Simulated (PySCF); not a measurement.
C3H7BO2, SMILES O1B(CC1)OC.

Coordinates come from a B3LYP-D3(BJ)/def2-SVP optimisation. This is a generated structure with no PubChem entry under its InChIKey; it may be hypothetical. One conformer was computed; it need not be the lowest.

Two levels are set side by side: PBE/def2-TZVP (PySCF) and M06-2X/def2-TZVP (PySCF). Same geometry, gas phase. Differences are taken from unrounded values.

```tsv
quantity	M06-2X
orbital gap (eV)	11.11
highest occupied level (eV)	-9.70
lowest empty level (eV)	1.42
dipole moment (D)	2.80
mean polarisability (bohr³)	53.7
```

Q: What does PBE give, and how far is it from M06-2X? (Estimate from the structure and the level; the computed values follow.)

A: 
```csv
quantity,PBE,PBE minus M06-2X
orbital gap (eV),6.85,-4.26
highest occupied level (eV),-6.63,3.07
lowest empty level (eV),0.22,-1.20
dipole moment (D),2.54,-0.25
mean polarisability (bohr³),56.9,3.2
```

Without exact exchange PBE keeps part of each electron's self-repulsion, which lifts occupied levels and narrows the gap. Loosely held outer electrons make PBE densities more polarisable. Differences between two approximate levels are no errors against the true value.

Rough cost on one machine, each run with all the roots and properties that it gave: M06-2X against PBE about 3 times.
